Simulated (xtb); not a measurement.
AlCl2, SMILES [Cl][Al+][Cl], charge +1. All values are semi-empirical tight-binding results from xtb (GFN2-xTB unless named), good for trends rather than for accurate numbers. Geometry optimised at GFN2-xTB. The spin state was assumed, not searched. The isomer is the one that the SMILES or the coordinates give; other isomers of the formula were not compared.

Optimised geometry:

```xyz
3

Al     0.0000     0.0000     0.0000
Cl     0.0000     0.0000    -1.9802
Cl     0.0000     0.0000     1.9802
```
Charge +1, spin multiplicity 1.

For metal compounds this method's bond lengths and energies can be far off.

point group as xtb finds it: D∞h
orbital gap: 4.00 eV
zero-point energy: 2.4 kcal/mol
G − E(el) at 298.15 K (modified RRHO): -12.9 kcal/mol

Problem. Give the atomic charges and the Wiberg bond orders between heavy atoms. (Estimate from the structure and the level; the computed values follow.)

Solution. charges (e) Al1 0.47, Cl2 0.27, Cl3 0.27. Bond orders Al1–Cl2 1.80, Al1–Cl3 1.80.
